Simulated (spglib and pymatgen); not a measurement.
Space group F-43m (No. 216); a = 13.6334 Å, b = 13.6334 Å, c = 13.6334 Å, α = 90.00°, β = 90.00°, γ = 90.00°

| atom | site | symmetry | x | y | z |
|---|---|---|---|---|---|
| Dy | 16e | .3m | 0.8539 | 0.8539 | 0.8539 |
| Dy | 24f | 2.mm | 0.0000 | 0.0000 | 0.3102 |
| Dy | 24g | 2.mm | 0.0654 | 0.2500 | 0.2500 |
| Cd | 16e | .3m | 0.0817 | 0.0817 | 0.0817 |
| Pd | 16e | .3m | 0.6446 | 0.6446 | 0.6446 |

List the strongest reflections for Cu Kα radiation (λ = 1.54184 Å).

Simulated powder pattern, Cu Kα, λ = 1.54184 Å (kinematic, ideal powder, no thermal factors, no anomalous dispersion; the 30 strongest lines at most, above 1 %, up to 2θ = 90°):

```tsv
2θ (°)	d (Å)	I/Imax (%)	hkl
11.24	7.871	1.5	(111)
28.54	3.128	25	(331)
32.16	2.783	47	(422)
34.17	2.624	100	(511)+(333)
37.31	2.410	31	(440)
39.09	2.304	6.1	(531)
39.67	2.272	1.8	(442)+(600)
46.13	1.968	3.4	(444)
47.63	1.909	5.2	(551)+(711)
48.13	1.891	2.5	(640)
50.07	1.822	1.7	(642)
51.49	1.775	8.0	(553)+(731)
53.79	1.704	2.0	(800)
55.14	1.666	9.2	(733)
55.59	1.653	2.8	(644)+(820)
57.35	1.607	44	(660)+(822)
58.64	1.574	13	(555)+(751)
62.02	1.496	3.3	(911)+(753)
65.29	1.429	1.4	(931)
68.48	1.370	16	(933)+(755)
68.87	1.363	2.1	(860)+(10 0 0)
70.43	1.337	6.9	(10 2 0)+(862)
71.59	1.318	8.7	(951)+(773)
75.04	1.266	4.3	(10 4 0)+(864)
80.66	1.191	2.6	(955)+(11 3 1)
82.51	1.169	1.4	(10 6 0)+(866)
83.62	1.156	3.1	(973)+(11 3 3)
85.46	1.136	8.4	(884)+(12 0 0)
86.56	1.124	12	(11 5 1)+(777)
88.40	1.106	13	(10 6 4)+(12 2 2)
```

The structure is the DFT-relaxed one (GGA, GGA+U or r2SCAN) of Materials Project entry mp-1212939. By spglib and pymatgen, symprec 0.01 Å.
